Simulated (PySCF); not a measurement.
Gas-phase reaction: SnH2 + 2 F → SnH2F2

Computed with PySCF (xtb for GFN2) and rigid-rotor harmonic-oscillator thermochemistry at 1 bar. † marks an energy on the PBE0/def2-TZVP geometry and frequencies; other levels use their own. MP2 and CCSD(T) freeze the core. Open shells (unrestricted): F (multiplicity 2, electronic degeneracy 6); the rest are closed-shell singlets. GFN2 has no spin-polarisation term. Spin-orbit splitting is ignored; it lowers the true energy and changes the entropy of F. Sn: scalar-relativistic def2 core potential, no spin-orbit coupling. SnH2, SnH2F2: computed as isolated molecules; such fragments, hydroxides, amides, oligomers or adducts are transient or little studied in the gas. MP2 isn't extrapolated to the basis-set limit; its ΔH°(298 K) is -865.2 kJ in def2-SVP and -908.6 kJ in def2-TZVPP. CCSD(T) isn't extrapolated to the basis-set limit; its ΔH°(298 K) is -793.1 kJ in def2-SVP and -848.2 kJ in def2-TZVPP. The harmonic model lacks anharmonicity and excited electronic states, which grow with temperature; levels with a mode under 35 cm⁻¹ are left out.

ΔH° and ΔS° at 298 K: CCSD(T)/def2-TZVPP† -848 kJ, -258 J/K; GFN2-xTB -659 kJ, -245 J/K; M06-2X/def2-TZVP† -894 kJ, -258 J/K; MP2/def2-TZVPP† -909 kJ, -258 J/K.

Q: With the heat capacities included, give log10 K (1 bar) at 600, 1000, 1400, 1800, 2000 K from CCSD(T)/def2-TZVPP†, GFN2-xTB, M06-2X/def2-TZVP†, MP2/def2-TZVPP†.

A: 
```
T (K)  CCSD(T)/def2-TZVPP†  GFN2-xTB  M06-2X/def2-TZVP†  MP2/def2-TZVPP†
-----  -------------------  --------  -----------------  ---------------
600                   60.3      44.6               64.3             65.6
1000                  30.7      21.7               33.1             33.9
1400                  18.1      11.9               19.8             20.4
1800                  11.1       6.5               12.4             12.9
2000                   8.7       4.6                9.8             10.2
```
